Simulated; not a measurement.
Atomisation energy: 8 cases among radicals of organics with oxygen, in kcal/mol. Geometries: B3LYP-D3(BJ)/def2-TZVP minima from the program, one conformer each, not searched for the lowest. Cores are frozen in the correlated levels unless marked. UHF or UKS for open shells. No spin-orbit coupling. Non-relativistic. Atomisation energies are electronic, to ground-state atoms; the column to compare with has the core term from cc-pwCVTZ added, other frozen-core levels have none. The column to compare with is coupled cluster with the program, a level with limits of its own, on species with small T1 and stable references: RI-MP2/CBS(cc-pVTZ,cc-pVQZ)+[CCSD(T)-MP2]/cc-pVTZ. Basis-set limits of correlation are two-point, X^-3; Hartree-Fock from the larger set. The bracket is a focal-point correction in the basis named.

The cases are all of a share (8 cases) of this class's members that had been run, up to Cl and in the lowest spin state found, with this coupled-cluster level, T1 under 0.025 (0.045 for open shells), stable and nearly pure references and no caution of the program. Left out: atoms, ions and triplets as subjects, saddle points, species that the lists mark as multireference, runs with a caution of the program, species with a measured enthalpy of formation or without the core term. The levels beside PBE were drawn at random too.

```tsv
species (SMILES)	coupled cluster	difference of PBE/def2-TZVPD	difference of PBE-D3(BJ)/def2-TZVPD (unnamed code + dftd3)	difference of r2SCAN/def2-TZVPD	difference of PBE0/def2-TZVPD	difference of B2PLYP/def2-TZVPD
CC[C](O)CC	1600.4	21.1	29.4	-1.8	-0.6	-26.6
[CH2]CC(=O)CC	1462.8	28.0	35.1	2.6	3.4	-21.2
O[CH]O	518.9	16.8	18.3	1.4	-2.3	-9.0
[CH2]OC(C)OC	1388.5	24.6	31.1	-0.2	-2.9	-22.7
CC(C)CC[O]	1586.7	21.4	29.8	-0.7	0.8	-25.8
[CH2]CC(O)CC	1593.7	18.1	26.2	-2.8	-2.4	-27.7
C[CH]C(O)CC	1595.4	19.7	27.9	-2.0	-1.4	-27.3
CCCCC[O]	1585.7	22.5	30.2	-0.3	1.9	-24.9
```

| level | mean signed difference | median signed difference | mean absolute difference |
|---|---|---|---|
| PBE/def2-TZVPD | 21.52 | 21.25 | 21.52 |
| PBE-D3(BJ)/def2-TZVPD (unnamed code + dftd3) | 28.50 | 29.60 | 28.50 |
| r2SCAN/def2-TZVPD | -0.47 | -0.50 | 1.48 |
| PBE0/def2-TZVPD | -0.44 | -1.00 | 1.96 |
| B2PLYP/def2-TZVPD | -23.15 | -25.35 | 23.15 |

PBE lies above in 8 of 8 cases and within 1 kcal/mol in 0; its mean signed difference is 21.52, the median 21.25, the mean absolute difference 21.52, and the range 16.8 to 28.0 kcal/mol.
